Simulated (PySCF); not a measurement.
Gas-phase reaction: SnF2 + O2 → SnO + F2O

Computed with PySCF (xtb for GFN2) and rigid-rotor harmonic-oscillator thermochemistry at 1 bar. † marks an energy on the PBE0/def2-TZVP geometry and frequencies; other levels use their own. CCSD(T) freezes the core. Open shells (unrestricted): O2 (multiplicity 3); the rest are closed-shell singlets. GFN2 has no spin-polarisation term. Sn: scalar-relativistic def2 core potential, no spin-orbit coupling. CCSD(T) isn't extrapolated to the basis-set limit. Warning, large T1 diagnostic: SnO (CCSD(T)/def2-TZVPP†).

| level | ΔH°(298 K), kJ |
|---|---|
| CCSD(T)/def2-TZVPP† | 565 |
| GFN2-xTB | ? |
| HF/def2-TZVP† | ? |
| M06-2X/def2-TZVP† | ? |
| PBE0/def2-SVP† | 607 |
| PBE0/def2-TZVP | 601 |

### Question
What belongs in the gaps?

### Answer

- GFN2-xTB, ΔH°(298 K), kJ: 289
- HF/def2-TZVP†, ΔH°(298 K), kJ: 775
- M06-2X/def2-TZVP†, ΔH°(298 K), kJ: 630
